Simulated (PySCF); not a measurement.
Gas-phase reaction: 2 GeH₃F + 2 CF₄ + C₄H₁₀ (isobutane) = 2 GeH₂F₂ + 6 CH₂F

Method: PySCF energies (xtb for GFN2) plus ideal-gas RRHO corrections (1 bar). † marks an energy on the PBE0/def2-TZVP geometry and frequencies; other levels use their own. 6-31G* has spherical d functions here. Open shells (unrestricted): CH₂F (multiplicity 2); the rest are closed-shell singlets. GFN2 has no spin-polarisation term. B3LYP is the form with VWN-RPA correlation. Ge: all electrons, no relativistic terms. GeH₂F₂, CH₂F: computed as isolated molecules; such fragments, hydroxides, amides, oligomers or adducts are transient or little studied in the gas. The harmonic model lacks anharmonicity and excited electronic states, which grow with temperature; levels with a mode under 35 cm⁻¹ are left out. Internal rotation in C₄H₁₀ (isobutane) is treated as a harmonic vibration of one conformer, which makes the entropy rough.

ΔH° and ΔS° at 298 K: B3LYP/6-31G* 1184 kJ, 646 J/K; B3LYP/def2-TZVP† 1038 kJ, 651 J/K; GFN2-xTB 1313 kJ, 668 J/K; PBE/def2-TZVP† 1108 kJ, 651 J/K.

Question: With the heat capacities included, give log10 K (1 bar) at 600, 800, 1200, 1400, 2500 K from B3LYP/6-31G*, B3LYP/def2-TZVP†, GFN2-xTB, PBE/def2-TZVP†.

Answer: 
| T (K) | B3LYP/6-31G* | B3LYP/def2-TZVP† | GFN2-xTB | PBE/def2-TZVP† |
|---|---|---|---|---|
| 600 | -69.1 | -56.0 | -79.0 | -62.1 |
| 800 | -43.2 | -33.4 | -50.3 | -37.9 |
| 1200 | -17.6 | -10.9 | -21.7 | -13.9 |
| 1400 | -10.3 | -4.5 | -13.6 | -7.1 |
| 2500 | 8.4 | 11.8 | 7.4 | 10.4 |
